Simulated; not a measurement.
Several starts with the same atoms were relaxed. [Ga(Me)2(NH2)]+. Multiplicity 2 throughout.

Atoms are numbered as in this geometry, which each start damages in one way:

```xyz
12

Ga     0.0940    -0.0277     0.0878
C     -1.4028    -1.3955    -0.0560
H     -1.0431    -2.3325    -0.4856
H     -2.2150    -1.0248    -0.6844
H     -1.8083    -1.6197     0.9328
C      0.2290     1.7593    -0.8740
H      0.9294     1.6870    -1.7097
H      0.5933     2.5384    -0.2000
H     -0.7393     2.0698    -1.2742
N      1.4522    -0.4372     1.2406
H      2.2651     0.1395     1.4046
H      1.6454    -1.3566     1.6180
```
Charge +1, spin multiplicity 2.

The numbers are results of PBE0/def2-TZVP, unrestricted as run, not measurements.

```json
[
 {"": "A", "start": "positions of Ga1 and N10 exchanged", "first stationary point": "minimum", "final structure": "lost Ga–C, Ga–C, N–H, N–H; formed Ga–H, Ga–H, C–N, C–N (bonds: 6 C–H, 2 C–N, 2 Ga–H, 1 Ga–N)", "point group": "C2", "ΔE (kcal/mol)": "27.3"},
 {"": "B", "start": "all coordinates scaled by 1.25", "first stationary point": "minimum", "final structure": "same bonds", "point group": "C2v", "ΔE (kcal/mol)": "12.7"},
 {"": "C", "start": "every atom displaced at random, sigma 0.10 A", "first stationary point": "minimum", "final structure": "same bonds", "point group": "C2v", "ΔE (kcal/mol)": "12.7"},
 {"": "D", "start": "bond N10-H12 stretched by 0.5 A", "first stationary point": "minimum", "final structure": "same bonds", "point group": "C2v", "ΔE (kcal/mol)": "12.7"},
 {"": "E", "start": "positions of C6 and N10 exchanged", "first stationary point": "minimum", "final structure": "lost C–H, C–H, C–H, N–H …; formed C–H, C–H, H–N, H–N … (bonds: 2 C–Ga, 5 C–H, 1 Ga–N, 3 H–N)", "point group": "Cs", "ΔE (kcal/mol)": "0.0"}
]
```

ΔE is the electronic energy of the final structure above the lowest one found. Bonds are judged by distance (1.2 times the sum of covalent radii, 1.32 for bridging hydrogen, 1.5 where pieces are held stiffly; atoms across a flat four-ring of two O, N, S or halogen bridges, and doubly bridged s-block atoms, are not joined). These are local relaxations, not a global search.
